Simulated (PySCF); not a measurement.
Gas-phase reaction: 2 AlCl3.H2O + AlH → 2 OH + 3 AlHCl2

Computed with PySCF and rigid-rotor harmonic-oscillator thermochemistry at 1 bar. † marks an energy on the PBE0/def2-TZVP geometry and frequencies; other levels use their own. MP2 and CCSD(T) freeze the core. 6-31G* has spherical d functions here. Open shells (unrestricted): OH (multiplicity 2); the rest are closed-shell singlets. Spin-orbit splitting is ignored; it lowers the true energy and changes the entropy of OH. Adducts (AlCl3.H2O) have no counterpoise correction, and HF, PBE, BLYP, B3LYP and PBE0 lack dispersion. AlCl3.H2O, AlHCl2: computed as isolated molecules; such fragments, hydroxides, amides, oligomers or adducts are transient or little studied in the gas. MP2 isn't extrapolated to the basis-set limit. CCSD(T) isn't extrapolated to the basis-set limit.

CCSD(T)/def2-SVP† gives ΔH°(298 K) = 613 kJ.

### Question
What do HF/6-31G*, MP2/def2-SVP†, M06-2X/def2-TZVP† give?

### Answer
HF/6-31G*: 381 kJ; MP2/def2-SVP†: 651 kJ; M06-2X/def2-TZVP†: 647 kJ. For scale, ΔH°(298 K) is 613 kJ at this level, 622 kJ at ωB97M-V/def2-TZVP†, and runs from 380 to 768 kJ over the 20 levels computed.
